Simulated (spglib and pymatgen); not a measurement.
Space group I4/m (No. 87); a = b = 12.080 Å, c = 11.141 Å, α = β = γ = 90.00°

```
atom  site  symmetry       x       y       z
----  ----  --------  ------  ------  ------
Cs      8h       m..  0.3223  0.1169  0.0000
Cs      2b     4/m..  0.0000  0.0000  0.5000
Hg     16i         1  0.2012  0.3857  0.1383
Hg      4d      -4..  0.0000  0.5000  0.2500
Hg     16i         1  0.0803  0.1715  0.2230
Hg      2a     4/m..  0.0000  0.0000  0.0000
```

Question: What layers does a cut along (001) meet, and what is the surface unit cell?

Answer: Surface mesh 12.080 Å × 12.080 Å, angle 90.0°, area 145.92 Å². The stacking repeats (up to a lateral shift) every 5.570 Å. Layers (atoms within 0.1 Å grouped), per mesh:

```json
[
 {"layer": "1", "height (Å)": "0.00", "atoms": "Hg4", "gap to next (Å)": "0.94"},
 {"layer": "2", "height (Å)": "0.94", "atoms": "Hg4", "gap to next (Å)": "0.30"},
 {"layer": "3", "height (Å)": "1.24", "atoms": "Hg2", "gap to next (Å)": "0.30"},
 {"layer": "4", "height (Å)": "1.55", "atoms": "Hg4", "gap to next (Å)": "0.94"},
 {"layer": "5", "height (Å)": "2.49", "atoms": "Hg4", "gap to next (Å)": "1.54"},
 {"layer": "6", "height (Å)": "4.03", "atoms": "Cs5 Hg", "gap to next (Å)": "1.54"}
]
```

Coordinates from mp-542239 of the Materials Project (computed, not measured). Analysis: spglib and pymatgen, 0.01 Å.
